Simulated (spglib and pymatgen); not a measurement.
```cif
data_Al16Gd4Lu4
_chemical_formula_sum 'Gd4 Lu4 Al16'
_space_group_name_H-M_alt 'F-43m'
_space_group_IT_number 216
_space_group_name_Hall 'F -4 2 3'
_cell_length_a 7.82867
_cell_length_b 7.82867
_cell_length_c 7.82867
_cell_angle_alpha 90.000
_cell_angle_beta 90.000
_cell_angle_gamma 90.000
loop_
_atom_site_label
_atom_site_type_symbol
_atom_site_symmetry_multiplicity
_atom_site_Wyckoff_symbol
_atom_site_fract_x
_atom_site_fract_y
_atom_site_fract_z
_atom_site_occupancy
Gd1 Gd 4 d 0.75000 0.75000 0.75000 1
Lu1 Lu 4 a 0.00000 0.00000 0.00000 1
Al1 Al 16 e 0.37496 0.37496 0.37496 1
```

What layers does a cut along (001) meet, and what is the surface unit cell?

Surface mesh 5.536 Å × 5.536 Å, angle 90.0°, area 30.64 Å². The stacking repeats (up to a lateral shift) every 3.914 Å. Layers (atoms within 0.1 Å grouped), per mesh:

```tsv
layer	height (Å)	atoms	gap to next (Å)
1	0.00	Lu	0.98
2	0.98	Al2	0.98
3	1.96	Gd	0.98
4	2.94	Al2	0.98
```

Structure: Materials Project mp-1224606, relaxed with DFT. By spglib and pymatgen, symprec 0.01 Å.
